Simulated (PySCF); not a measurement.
Gas-phase reaction: 4 HPO₂ + 2 PO₂ → 4 HPO₃ + P₂

Energies from PySCF, thermal terms from the rigid-rotor harmonic-oscillator model, ideal gas at 1 bar. † marks an energy on the PBE0/def2-TZVP geometry and frequencies; other levels use their own. CCSD(T) freezes the core. 6-31G* has spherical d functions here. Open shells (unrestricted): PO₂ (multiplicity 2); the rest are closed-shell singlets. B3LYP is the form with VWN-RPA correlation. HPO₂, HPO₃: computed as isolated molecules; such fragments, hydroxides, amides, oligomers or adducts are transient or little studied in the gas. CCSD(T) isn't extrapolated to the basis-set limit; its ΔH°(298 K) is -174.8 kJ in def2-SVP and -236.5 kJ in def2-TZVPP. The harmonic model lacks anharmonicity and excited electronic states, which grow with temperature; levels with a mode under 35 cm⁻¹ are left out. Internal rotation in HPO₂, HPO₃ is treated as a harmonic vibration of one conformer, which makes the entropy rough.

ΔH° and ΔS° at 298 K: B3LYP/6-31G* -126 kJ, -217 J/K; B3LYP/def2-TZVP† -170 kJ, -220 J/K; CCSD(T)/def2-SVP† -175 kJ, -220 J/K.

**Question.** With the heat capacities included, give log10 K (1 bar) at 500, 600, 800, 1400, 1800 K from B3LYP/6-31G*, B3LYP/def2-TZVP†, CCSD(T)/def2-SVP†.

**Answer.** 
```csv
T (K),B3LYP/6-31G*,B3LYP/def2-TZVP†,CCSD(T)/def2-SVP†
500,1.8,6.3,6.8
600,-0.4,3.3,3.7
800,-3.1,-0.3,0.0
1400,-6.4,-4.9,-4.7
1800,-7.3,-6.2,-6.1
```
